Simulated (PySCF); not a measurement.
Gas-phase reaction: C4H8 (isobutene) + 4 C3H8 → 4 C4H10 (isobutane)

Computed with PySCF and rigid-rotor harmonic-oscillator thermochemistry at 1 bar. Table values come from the NASA 1993 polynomials. † marks an energy on the PBE0/def2-TZVP geometry and frequencies; other levels use their own. MP2 freezes the core. 6-31G* has spherical d functions here. All species are closed-shell singlets. B3LYP is the form with VWN-RPA correlation. MP2 isn't extrapolated to the basis-set limit.

```json
[
 {"level": "table", "ΔH°(298 K), kJ": "-104.1"},
 {"level": "B3LYP/def2-TZVP†", "ΔH°(298 K), kJ": "-57.2"},
 {"level": "BLYP/def2-TZVP†", "ΔH°(298 K), kJ": "[?]"},
 {"level": "HF/6-31G*", "ΔH°(298 K), kJ": "[?]"},
 {"level": "MP2/def2-SVP†", "ΔH°(298 K), kJ": "-120.3"},
 {"level": "PBE/def2-SVP", "ΔH°(298 K), kJ": "[?]"},
 {"level": "r2SCAN/def2-TZVP†", "ΔH°(298 K), kJ": "-94.0"}
]
```

Q: Some entries are withheld; supply them.

A: 
- BLYP/def2-TZVP†, ΔH°(298 K), kJ: -38.0
- HF/6-31G*, ΔH°(298 K), kJ: -71.9
- PBE/def2-SVP, ΔH°(298 K), kJ: -90.9
